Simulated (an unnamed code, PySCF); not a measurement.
1,1-difluoropropane (C3H6F2), SMILES CCC(F)F. Atoms are numbered in the order given.

```xyz
11

C     -1.7434    -0.3063     0.0116
C     -0.5309    -0.3249    -0.9173
C      0.7514     0.0795    -0.2232
F      0.6386     1.3382     0.2909
F      1.0142    -0.7606     0.8193
H     -1.5981    -0.9977     0.8548
H     -2.6541    -0.6063    -0.5275
H     -1.9025     0.7012     0.4236
H     -0.6758     0.3603    -1.7691
H     -0.3739    -1.3307    -1.3413
H      1.6292     0.0676    -0.8942
```

Geometry optimised at B3LYP-D3(BJ)/def2-SVP. The values are those of a single conformer.

Two levels are set side by side: PBE-D3(BJ)/def2-SVP (unnamed code) and B3LYP-D3(BJ)/def2-SVP (unnamed code). Each level has its own optimised geometry; the coordinates shown are those of the second. Frequencies come from the Hessian of PySCF at each geometry. Differences are taken from unrounded values.

| quantity | B3LYP-D3(BJ) |
|---|---|
| mean bond length (Å) | 1.238 |
| bond C1–C2 (Å) | 1.527 |
| bond C2–C3 (Å) | 1.513 |
| bond C3–F4 (Å) | 1.364 |
| bond C3–F5 (Å) | 1.364 |
| bond C1–H6 (Å) | 1.100 |
| bond C1–H7 (Å) | 1.100 |
| bond C1–H8 (Å) | 1.100 |
| bond C2–H9 (Å) | 1.103 |
| bond C2–H10 (Å) | 1.103 |
| bond C3–H11 (Å) | 1.105 |
| highest harmonic wavenumber (cm⁻¹) | 3136 |
| mean harmonic wavenumber (cm⁻¹) | 1448 |
| zero-point energy (kcal/mol) | 55.90 |

Task: What does PBE-D3(BJ) give, and how far is it from B3LYP-D3(BJ)? (The exact figures need the calculation; the answer reports its results.)

Result: 
```tsv
quantity	PBE-D3(BJ)	PBE-D3(BJ) minus B3LYP-D3(BJ)
mean bond length (Å)	1.245	0.007
bond C1–C2 (Å)	1.528	0.001
bond C2–C3 (Å)	1.517	0.004
bond C3–F4 (Å)	1.373	0.009
bond C3–F5 (Å)	1.373	0.009
bond C1–H6 (Å)	1.108	0.007
bond C1–H7 (Å)	1.107	0.007
bond C1–H8 (Å)	1.108	0.007
bond C2–H9 (Å)	1.111	0.008
bond C2–H10 (Å)	1.111	0.008
bond C3–H11 (Å)	1.115	0.010
highest harmonic wavenumber (cm⁻¹)	3082	-54
mean harmonic wavenumber (cm⁻¹)	1409	-39
zero-point energy (kcal/mol)	54.38	-1.52
```

Exact exchange shortens and stiffens bonds; PBE has none. Differences between two approximate levels are no errors against the true value.
